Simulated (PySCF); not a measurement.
Gas-phase reaction: 3 Si2H6 + 2 c-Si3H6 ⇌ 6 Si2H5

Method: PySCF energies plus ideal-gas RRHO corrections (1 bar). † marks an energy on the PBE0/def2-TZVP geometry and frequencies. MP2 freezes the core. Open shells (unrestricted): Si2H5 (multiplicity 2); the rest are closed-shell singlets. c-Si3H6, Si2H5: computed as isolated molecules; such fragments, hydroxides, amides, oligomers or adducts are transient or little studied in the gas. MP2 isn't extrapolated to the basis-set limit.

MP2/def2-SVP† gives ΔH°(298 K) = 570 kJ.

Task: What do ωB97X-V/def2-TZVP†, HF/def2-TZVP†, PBE0/def2-QZVP† give?

Result: ωB97X-V/def2-TZVP†: 643 kJ; HF/def2-TZVP†: 340 kJ; PBE0/def2-QZVP†: 585 kJ. For scale, ΔH°(298 K) is 570 kJ at this level, 636 kJ at ωB97M-V/def2-TZVP†, and runs from 338 to 707 kJ over the 19 levels computed.
